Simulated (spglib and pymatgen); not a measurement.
ZrGa5Co: one structure

Input:

```
ZrGa5Co
1.0
    4.10605     0.00000     0.00000
    0.00000     4.10605     0.00000
    0.00000     0.00000     6.57231
Zr Ga Co
1 5 1
Direct
  0.00000   0.00000   0.00000
  0.00000   0.50000   0.30543
  0.00000   0.50000   0.69457
  0.50000   0.00000   0.30543
  0.50000   0.00000   0.69457
  0.50000   0.50000   0.00000
  0.00000   0.00000   0.50000
```

Find the space group, the conventional cell and the occupied Wyckoff positions.

Tetragonal, point group 4/mmm, Pearson symbol tP7; the primitive cell holds 7 atoms. Sites, in one of the equivalent choices of origin:

Space group P4/mmm (No. 123); a = b = 4.106 Å, c = 6.572 Å, α = β = γ = 90.00°

```
atom  site  symmetry       x       y       z
----  ----  --------  ------  ------  ------
Zr      1a     4/mmm  0.0000  0.0000  0.0000
Ga      4i      2mm.  0.0000  0.5000  0.3054
Ga      1c     4/mmm  0.5000  0.5000  0.0000
Co      1b     4/mmm  0.0000  0.0000  0.5000
```

Structure: Materials Project mp-1025355, relaxed with DFT. By spglib and pymatgen, symprec 0.01 Å.
